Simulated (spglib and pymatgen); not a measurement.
# TmNi4B: one structure

The cell below is in an arbitrary setting: basis, origin, orientation and order of atoms are not standard.

```yaml
crystal:
  lattice:
    - [2.44826, -4.24051, 0.00000]
    - [4.89652, 0.00000, 6.86406]
    - [0.00000, 0.00000, 6.86406]
  atoms:
    - { symbol: B, position: [0.39476, 0.40099, 0.95106] }
    - { symbol: B, position: [0.72810, 0.73432, 0.61772] }
    - { symbol: Ni, position: [0.56143, 0.06765, 0.07539] }
    - { symbol: Ni, position: [0.56143, 0.06765, 0.49339] }
    - { symbol: Ni, position: [0.06143, 0.56765, 0.57539] }
    - { symbol: Ni, position: [0.39476, 0.40099, 0.45106] }
    - { symbol: Ni, position: [0.56143, 0.56765, 0.99339] }
    - { symbol: Ni, position: [0.56143, 0.56765, 0.57539] }
    - { symbol: Ni, position: [0.06143, 0.56765, 0.99339] }
    - { symbol: Ni, position: [0.72810, 0.73432, 0.11772] }
    - { symbol: Tm, position: [0.06143, 0.06765, 0.78439] }
    - { symbol: Tm, position: [0.06143, 0.06765, 0.28439] }
```

### Question
Determine the space group and list the independent atoms.

### Answer
Hexagonal, point group 6/mmm, Pearson symbol hP12; the primitive cell holds 12 atoms. Sites, in one of the equivalent choices of origin:

Space group P6/mmm (No. 191); a = 4.897 Å, b = 4.897 Å, c = 6.864 Å, α = 90.00°, β = 90.00°, γ = 120.00°

```
atom  site  symmetry       x       y       z
----  ----  --------  ------  ------  ------
Tm      1b     6/mmm  0.0000  0.0000  0.5000
Tm      1a     6/mmm  0.0000  0.0000  0.0000
Ni      6i       2mm  0.5000  0.5000  0.2910
Ni      2c      -6m2  0.3333  0.6667  0.0000
B       2d      -6m2  0.3333  0.6667  0.5000
```

The structure is the DFT-relaxed one (GGA, GGA+U or r2SCAN) of Materials Project entry mp-10129. By spglib and pymatgen, symprec 0.01 Å.
